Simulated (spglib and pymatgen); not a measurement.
Simulated powder pattern, Cu Kα, λ = 1.54184 Å (kinematic, ideal powder, no thermal factors, no anomalous dispersion; the 14 strongest lines at most, above 1 %, up to 2θ = 90°):

| 2θ (°) | I/Imax (%) |
|---|---|
| 19.76 | 40 |
| 23.21 | 31 |
| 32.80 | 61 |
| 33.32 | 67 |
| 39.26 | 33 |
| 40.13 | 38 |
| 41.01 | 92 |
| 47.46 | 100 |
| 51.88 | 19 |
| 59.22 | 21 |
| 68.76 | 26 |
| 69.98 | 31 |
| 83.86 | 24 |
| 88.94 | 16 |

### Question
Pick the candidate that matches the pattern.
A. Mg(InS2)2, Fd-3m, origin choice 1 (No. 227), a = b = c = 10.8052 Å, α = β = γ = 90.00°
B. Zn(InS2)2, Fd-3m, origin choice 1 (No. 227), a = b = c = 10.7523 Å, α = β = γ = 90.00°
C. In2Ni3S2, R-3m, hexagonal axes (No. 166), a = b = 5.3777 Å, c = 13.4821 Å, α = β = 90.00°, γ = 120.00°
D. CsIn5S8, C2/m (No. 12), a = 19.1970 Å, b = 3.8916 Å, c = 9.3713 Å, α = γ = 90.00°, β = 102.14°

### Answer
C, In2Ni3S2, R-3m, hexagonal axes (No. 166), a = b = 5.3777 Å, c = 13.4821 Å, α = β = 90.00°, γ = 120.00°

Other candidates: Zn(InS2)2, DFT-relaxed, Materials Project mp-22052; CsIn5S8, DFT-relaxed, Materials Project mp-22007; Mg(InS2)2, DFT-relaxed, Materials Project mp-20493.

Structure: Materials Project mp-20708, relaxed with DFT. By spglib and pymatgen, symprec 0.01 Å.
